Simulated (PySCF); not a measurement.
Gas-phase reaction: 3 F2 + C6H6 → 6 CHF

Computed with PySCF and rigid-rotor harmonic-oscillator thermochemistry at 1 bar. † marks an energy on the PBE0/def2-TZVP geometry and frequencies; other levels use their own. MP2 freezes the core. 6-31G* has spherical d functions here. All species are closed-shell singlets. CHF: computed as isolated molecules; such fragments, hydroxides, amides, oligomers or adducts are transient or little studied in the gas. MP2 isn't extrapolated to the basis-set limit.

| level | ΔH°(298 K), kJ |
|---|---|
| BLYP/def2-TZVP† | … |
| HF/6-31G* | 472 |
| MP2/def2-SVP† | 908 |
| LDA/def2-TZVP† | … |
| ωB97M-V/def2-TZVP† | 757 |

**Question.** Fill in the missing entries.

**Answer.** 
- BLYP/def2-TZVP†, ΔH°(298 K), kJ: 783
- LDA/def2-TZVP†, ΔH°(298 K), kJ: 1087
